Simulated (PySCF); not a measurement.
Gas-phase reaction: 2 (CH3)3Si → H2CSiH2 + C3H6 (propylene) + ethylsilane

Energies from PySCF, thermal terms from the rigid-rotor harmonic-oscillator model, ideal gas at 1 bar. † marks an energy on the PBE0/def2-TZVP geometry and frequencies; other levels use their own. MP2 freezes the core. 6-31G* has spherical d functions here. Open shells (unrestricted): (CH3)3Si (multiplicity 2); the rest are closed-shell singlets. B3LYP is the form with VWN-RPA correlation. (CH3)3Si, H2CSiH2: computed as isolated molecules; such fragments, hydroxides, amides, oligomers or adducts are transient or little studied in the gas. MP2 isn't extrapolated to the basis-set limit; its ΔH°(298 K) is 117.6 kJ in def2-SVP and 142.3 kJ in def2-TZVPP. The harmonic model lacks anharmonicity and excited electronic states, which grow with temperature; levels with a mode under 35 cm⁻¹ are left out. Internal rotation in (CH3)3Si, C3H6 (propylene), ethylsilane is treated as a harmonic vibration of one conformer, which makes the entropy rough.

| level | ΔE electronic, kJ | ΔH°(298 K), kJ | ΔS°(298 K), J/K | ΔG°(2500 K), kJ |
|---|---|---|---|---|
| B3LYP/6-31G* | 136 | 108 | 131 | -179 |
| BLYP/def2-TZVP† | 112 | 86 | 133 | -202 |
| HF/6-31G* | 196 | 169 | 134 | -122 |
| HF/def2-TZVP† | 188 | 161 | 133 | -127 |
| M06-2X/def2-TZVP† | 177 | 151 | 133 | -137 |
| MP2/def2-SVP† | 144 | 118 | 133 | -170 |
| ωB97X-V/def2-TZVP† | 162 | 136 | 133 | -152 |
ΔH° is lowest at BLYP/def2-TZVP† and highest at HF/6-31G*. No reference value is set beside these.
